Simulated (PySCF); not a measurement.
AlF, SMILES [Al][F] (connectivity only; charge and spin as stated), neutral, multiplicity 1. Atoms are numbered in the order given.

```xyz
2

Al     0.0000     0.0000    -0.6813
F      0.0000     0.0000     0.9840
```
Charge 0, spin multiplicity 1.

Geometry: PBE0-D3(BJ)/def2-TZVPD.

Computed with PBE/def2-TZVPD run with PySCF.

Gas-phase values at a fixed geometry.

Computed frontier levels, gap, dipole moment and polarisability:
The highest occupied level comes out as -6.23 eV and the lowest empty level is -2.09 eV. The orbital gap comes out as 4.14 eV. The dipole moment comes out as 1.44 D and the quadrupole, principal values (traceless, Buckingham form, about the centre of nuclear charge) is -4.66, 2.33, 2.33 D·Å. The mean static polarisability comes out as 40.3 bohr³ (5.97 Å³) and the polarisability, principal values is 37.9, 41.5, 41.5 bohr³.
